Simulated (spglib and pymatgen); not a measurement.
## Pb$_{3}$O$_{4}$ in Pbam

Space group Pbam (No. 55); a = 8.5890 Å, b = 9.1855 Å, c = 6.6501 Å, α = 90.00°, β = 90.00°, γ = 90.00°

| atom | site | symmetry | x | y | z |
|---|---|---|---|---|---|
| Pb | 4g | ..m | 0.1322 | 0.1712 | 0.0000 |
| Pb | 4h | ..m | 0.3448 | 0.3446 | 0.5000 |
| Pb | 4f | ..2 | 0.0000 | 0.5000 | 0.2508 |
| O | 4g | ..m | 0.4017 | 0.1294 | 0.0000 |
| O | 4h | ..m | 0.3595 | 0.0912 | 0.5000 |
| O | 8i | 1 | 0.1717 | 0.3286 | 0.2508 |

The cell is strained by +2 % along [100]; perpendicular directions and fractional coordinates are kept.

**Question.** Which space group has the crystal after this change?

**Answer.** Orthorhombic, point group mmm (order 8, from 8), Pearson symbol oP28. Sites in one of the equivalent settings:

Space group Pbam (No. 55); a = 8.761 Å, b = 9.186 Å, c = 6.650 Å, α = β = γ = 90.00°

```
atom  site  symmetry       x       y       z
----  ----  --------  ------  ------  ------
Pb      4g       ..m  0.1322  0.1712  0.0000
Pb      4h       ..m  0.3448  0.3446  0.5000
Pb      4f       ..2  0.0000  0.5000  0.2508
O       4g       ..m  0.4017  0.1294  0.0000
O       4h       ..m  0.3595  0.0912  0.5000
O       8i         1  0.1717  0.3286  0.2508
```

Structure: Materials Project mp-21452, relaxed with DFT. Worked out with spglib and pymatgen to 0.01 Å.
